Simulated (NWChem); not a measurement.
Species: C₂H₆AlFO; SMILES [Al]([O]C)([F])[CH3]

```xyz
11

Al    -0.0492     0.4856     0.0001
F     -1.7056     0.6879     0.0000
C      1.1313     2.0138    -0.0001
H      2.1884     1.7093     0.0052
H      0.9513     2.6500     0.8816
H      0.9586     2.6437    -0.8878
O      0.5500    -1.0916     0.0001
C      0.1163    -2.4107    -0.0001
H      0.4959    -2.9454     0.8888
H     -0.9855    -2.5022    -0.0003
H      0.4962    -2.9452    -0.8890
```
Atoms are numbered in this order, from 1.

All runs: NWChem. Medium grid unless said otherwise, to which SCAN and Minnesota functionals are sensitive. Structure relaxed at the PBE0/def2-SVP level. Total energies of different functionals are on different scales.

```
level                                             energy (Ha)  highest occupied level (eV)  orbital gap (eV)  dipole (D)
------------------------------------------------  -----------  ---------------------------  ----------------  ----------
B3LYP/def2-SVP                                      -497.1990                        -7.80              7.56        1.07
PBE/def2-SVP                                        -496.7422                        -6.49              5.72        1.05
KT2/def2-SVP                                        -503.1090                        -6.60              5.68        1.09
M05-2X/def2-SVP                                     -497.1376                        -9.73             10.71        1.12
LC-BLYP (range parameter 0.33 per bohr)/def2-SVP    -496.4543                       -10.35             12.06        1.01
LDA (Slater exchange, PW92)/def2-SVP                -494.1780                        -6.60              5.67        1.10
r2SCAN0/def2-SVP                                    -496.9826                        -8.32              8.71        1.09
```
